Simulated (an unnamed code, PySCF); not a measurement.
Three-fold rotor about N2–C3 in C2H8BN (SMILES BN(C)C); single points on GFN2-xTB geometries with the dihedral held.
Staggered geometry (60°) (charge 0, multiplicity 1):
```xyz
12

B     -0.80833     1.26308     0.51611
N     -0.10897     0.16010     0.07867
C      1.32675     0.02115     0.16313
C     -0.71878    -1.00444    -0.52109
H     -1.97474     1.28344     0.40506
H     -0.22409     2.16102     0.99110
H      1.76053    -0.10936    -0.83422
H      1.59437    -0.85412     0.76485
H      1.75892     0.90671     0.62033
H     -1.79559    -0.87250    -0.57634
H     -0.32967    -1.16529    -1.53229
H     -0.50203    -1.90060     0.07038
```

Frozen-core correlation. CBS(a, b) extrapolates the correlation energy as X⁻³ and adds the Hartree–Fock energy of set b. MP2 and its Hartree–Fock in cc-pVQZ are density fitted. Rows in 6-31G* carry no dispersion term and start afresh at each structure (6-31G* with six Cartesian d functions).

Codes used: unnamed code; PySCF for 6-31G* rows.

Energies above the staggered point (kcal/mol):

```csv
dihedral (°),PBE/def2-TZVPP,B3LYP/6-31G*,"MP2/CBS(cc-pVTZ, cc-pVQZ) + ΔCCSD(T)/cc-pVTZ"
0,2.649,2.767,2.716
20,1.949,2.041,2.000
40,0.615,0.645,0.632
60,0.000,0.000,0.000
80,0.649,0.674,0.663
100,1.966,2.054,2.017
120,2.650,2.767,2.717
```

Moments of inertia of the two ends about the bond: 52.174 and 3.170 u Å².

### Question
Fit V = V₃/2 (1 − cos 3φ) + V₆/2 (1 − cos 6φ), φ counted from the staggered point, and estimate the harmonic torsional frequency.

### Answer

V₃ is the energy at φ = 60°; at φ = 20° (mean of both sides) V = 0.25 V₃ + 0.75 V₆. The reduced moment I₁I₂/(I₁ + I₂) = 2.989 u Å² gives F = 16.8576/I = 5.640 cm⁻¹ (a rough rule where the frame isn't a symmetric top). Near the minimum V = kφ²/2 with k = (9V₃ + 36V₆)/2, and ω = √(2Fk), with 1 kcal/mol = 349.755 cm⁻¹.
- PBE/def2-TZVPP: V₃ = 2.65, V₆ = -0.041 kcal/mol, k = 3912 cm⁻¹/rad², ω = 210 cm⁻¹
- B3LYP/6-31G*: V₃ = 2.77, V₆ = -0.043 kcal/mol, k = 4084 cm⁻¹/rad², ω = 215 cm⁻¹
- MP2/CBS(cc-pVTZ, cc-pVQZ) + ΔCCSD(T)/cc-pVTZ: V₃ = 2.72, V₆ = -0.042 kcal/mol, k = 4009 cm⁻¹/rad², ω = 213 cm⁻¹
